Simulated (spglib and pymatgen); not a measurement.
## Ho₂CoGe₆ in Amm2

Space group Amm2 (No. 38); a = 4.0639 Å, b = 3.9911 Å, c = 21.4873 Å, α = 90.00°, β = 90.00°, γ = 90.00°

| atom | site | symmetry | x | y | z |
|---|---|---|---|---|---|
| Ho | 2b | mm2 | 0.5000 | 0.5000 | 0.2778 |
| Ho | 2b | mm2 | 0.5000 | 0.5000 | 0.6135 |
| Co | 2a | mm2 | 0.0000 | 0.0000 | 0.5548 |
| Ge | 2b | mm2 | 0.5000 | 0.5000 | 0.0003 |
| Ge | 2b | mm2 | 0.5000 | 0.5000 | 0.8835 |
| Ge | 2a | mm2 | 0.0000 | 0.0000 | 0.9992 |
| Ge | 2a | mm2 | 0.0000 | 0.0000 | 0.8815 |
| Ge | 2a | mm2 | 0.0000 | 0.0000 | 0.6609 |
| Ge | 2a | mm2 | 0.0000 | 0.0000 | 0.2355 |

Expand the sites to the full conventional cell.

18 atoms, in fractional coordinates:

| atom | x | y | z |
|---|---|---|---|
| Ho | 0.5000 | 0.0000 | 0.7778 |
| Ho | 0.5000 | 0.5000 | 0.2778 |
| Ho | 0.5000 | 0.0000 | 0.1135 |
| Ho | 0.5000 | 0.5000 | 0.6135 |
| Co | 0.0000 | 0.0000 | 0.5548 |
| Co | 0.0000 | 0.5000 | 0.0548 |
| Ge | 0.5000 | 0.0000 | 0.5003 |
| Ge | 0.5000 | 0.5000 | 0.0003 |
| Ge | 0.5000 | 0.0000 | 0.3835 |
| Ge | 0.5000 | 0.5000 | 0.8835 |
| Ge | 0.0000 | 0.0000 | 0.9992 |
| Ge | 0.0000 | 0.5000 | 0.4992 |
| Ge | 0.0000 | 0.0000 | 0.8815 |
| Ge | 0.0000 | 0.5000 | 0.3815 |
| Ge | 0.0000 | 0.0000 | 0.6609 |
| Ge | 0.0000 | 0.5000 | 0.1609 |
| Ge | 0.0000 | 0.0000 | 0.2355 |
| Ge | 0.0000 | 0.5000 | 0.7355 |

Coordinates from mp-1205809 of the Materials Project (computed, not measured). Worked out with spglib and pymatgen to 0.01 Å.
